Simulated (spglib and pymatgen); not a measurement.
Space group I4/mmm (No. 139); a = 4.1509 Å, b = 4.1509 Å, c = 15.2322 Å, α = 90.00°, β = 90.00°, γ = 90.00°

| atom | site | symmetry | x | y | z |
|---|---|---|---|---|---|
| Ba | 4e | 4mm | 0.0000 | 0.0000 | 0.3740 |
| Zn | 2a | 4/mmm | 0.0000 | 0.0000 | 0.0000 |

All Zn atoms are moved by 0.15 Å along [111], the rest is kept.

### Question
What space group results, and how do the sites split?

### Answer
Monoclinic, point group m (order 2, from 16), Pearson symbol mS6. (No energy is implied.) Sites in one of the equivalent settings:

Space group Cm (No. 8); a = 5.870 Å, b = 5.870 Å, c = 8.162 Å, α = 90.00°, β = 111.08°, γ = 90.00°

```csv
atom,site,symmetry,x,y,z
Ba,2a,m,0.1260,0.5000,0.2520
Ba,2a,m,0.3740,0.0000,0.7480
Zn,2a,m,0.0000,0.0000,0.0184
```

The structure is the DFT-relaxed one (GGA, GGA+U or r2SCAN) of Materials Project entry mp-1018178. (spglib and pymatgen; tolerance 0.01 Å.)
